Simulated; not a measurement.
Input:

Input for the program:
```yaml
crystal:
  periodic: [false, false, false]
  atoms:
    - {symbol: Mo, position_ang: [0.00238230, 0.00785297, -0.21397566]}
    - {symbol: F, position_ang: [1.73549190, 0.00011093, 0.51933710]}
    - {symbol: F, position_ang: [-1.74660930, -0.03675815, 0.47921597]}
basis:
  gaussian:
    orbitals: def2-TZVPP
hamiltonian:
  xc: pbe
magnetization: {spin_polarized: true, initial_magnetization: 4}
correlation: {method: rpa, electrons: outside_noble_gas}
```

### Question
What final total energy does it print?

### Answer
-267.53122 Eh (RPA@PBE/def2-TZVPP). The basis has 118 functions.

The spin state was set by rule; other spins were not relaxed.
